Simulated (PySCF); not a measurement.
Gas-phase reaction: BBr3 + HBr ⇌ 2 Br2 + BH

Method: PySCF energies plus ideal-gas RRHO corrections (1 bar). † marks an energy on the PBE0/def2-TZVP geometry and frequencies; other levels use their own. MP2 freezes the core. 6-31G* has spherical d functions here. All species are closed-shell singlets. Br: all electrons, no relativistic terms. MP2 isn't extrapolated to the basis-set limit; its ΔH°(298 K) is 850.6 kJ in def2-SVP and 823.8 kJ in def2-TZVPP. The harmonic model lacks anharmonicity and excited electronic states, which grow with temperature; levels with a mode under 35 cm⁻¹ are left out.

ΔH° and ΔS° at 298 K: HF/6-31G* 725 kJ, 140 J/K; M06-2X/def2-TZVP† 755 kJ, 139 J/K; MP2/def2-SVP† 851 kJ, 139 J/K; MP2/def2-TZVPP† 824 kJ, 139 J/K.

**Question.** With the heat capacities included, give log10 K (1 bar) at 800, 1000, 1200, 1600, 1800 K from HF/6-31G*, M06-2X/def2-TZVP†, MP2/def2-SVP†, MP2/def2-TZVPP†.

**Answer.** 
| T (K) | HF/6-31G* | M06-2X/def2-TZVP† | MP2/def2-SVP† | MP2/def2-TZVPP† |
|---|---|---|---|---|
| 800 | -40.0 | -42.0 | -48.3 | -46.5 |
| 1000 | -30.6 | -32.2 | -37.2 | -35.8 |
| 1200 | -24.3 | -25.6 | -29.8 | -28.6 |
| 1600 | -16.4 | -17.4 | -20.6 | -19.7 |
| 1800 | -13.8 | -14.7 | -17.5 | -16.7 |
